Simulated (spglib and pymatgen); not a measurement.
Simulated powder pattern, Cu Kα1, λ = 1.54056 Å (kinematic, ideal powder, no thermal factors, no anomalous dispersion; the 14 strongest lines at most, above 1 %, up to 2θ = 90°):

```json
[
 {"2θ (°)": "24.31", "I/Imax (%)": "31"},
 {"2θ (°)": "30.73", "I/Imax (%)": "65"},
 {"2θ (°)": "37.55", "I/Imax (%)": "100"},
 {"2θ (°)": "40.89", "I/Imax (%)": "50"},
 {"2θ (°)": "45.24", "I/Imax (%)": "56"},
 {"2θ (°)": "49.80", "I/Imax (%)": "19"},
 {"2θ (°)": "56.72", "I/Imax (%)": "24"},
 {"2θ (°)": "63.57", "I/Imax (%)": "14"},
 {"2θ (°)": "64.01", "I/Imax (%)": "43"},
 {"2θ (°)": "67.77", "I/Imax (%)": "23"},
 {"2θ (°)": "76.24", "I/Imax (%)": "10"},
 {"2θ (°)": "80.15", "I/Imax (%)": "12"},
 {"2θ (°)": "85.27", "I/Imax (%)": "9.9"},
 {"2θ (°)": "88.64", "I/Imax (%)": "24"}
]
```

Q: Pick the candidate that matches the pattern.
A) YSi3Ir, I4mm (No. 107), a = b = 4.1758 Å, c = 9.7841 Å, α = β = γ = 90.00°
B) Ce(SiIr)2, P4/nmm, origin choice 1 (No. 129), a = b = 4.1613 Å, c = 9.8703 Å, α = β = γ = 90.00°
C) DySi3Ir, I4mm (No. 107), a = b = 4.1692 Å, c = 9.7771 Å, α = β = γ = 90.00°
D) CeSi2Ir3, P6/mmm (No. 191), a = b = 5.5264 Å, c = 3.6590 Å, α = β = 90.00°, γ = 120.00°

A: D, CeSi2Ir3, P6/mmm (No. 191), a = b = 5.5264 Å, c = 3.6590 Å, α = β = 90.00°, γ = 120.00°

Other candidates: Ce(SiIr)2, DFT-relaxed, Materials Project mp-21900; DySi3Ir, DFT-relaxed, Materials Project mp-1070146; YSi3Ir, DFT-relaxed, Materials Project mp-1068587.

Structure: Materials Project mp-571044, relaxed with DFT. Worked out with spglib and pymatgen to 0.01 Å.
